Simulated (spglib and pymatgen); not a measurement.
Simulated powder pattern, Cu Kα, λ = 1.54184 Å (kinematic, ideal powder, no thermal factors, no anomalous dispersion; the 14 strongest lines at most, above 1 %, up to 2θ = 90°):

```
2θ (°)  I/Imax (%)
------  ----------
18.23           33
24.27           68
31.97           18
35.79           26
36.95           25
37.05          100
45.84           27
49.65           11
52.53           18
59.48           12
60.28           23
66.65           17
78.90           11
78.96           21
```

### Question
To which candidate does the pattern belong?
A. PmP3, I4/mmm (No. 139), a = b = 3.9594 Å, c = 9.7303 Å, α = β = γ = 90.00°
B. PmAs3, Pm-3m (No. 221), a = b = c = 4.4058 Å, α = β = γ = 90.00°
C. PmN, Fm-3m (No. 225), a = b = c = 5.0981 Å, α = β = γ = 90.00°
D. InP, F-43m (No. 216), a = b = c = 5.9039 Å, α = β = γ = 90.00°

### Answer
A, PmP3, I4/mmm (No. 139), a = b = 3.9594 Å, c = 9.7303 Å, α = β = γ = 90.00°

Other candidates: PmN, DFT-relaxed, Materials Project mp-1018160; PmAs3, DFT-relaxed, Materials Project mp-1186534; InP, DFT-relaxed, Materials Project mp-20351.

Structure: Materials Project mp-1186622, relaxed with DFT. Analysis: spglib and pymatgen, 0.01 Å.
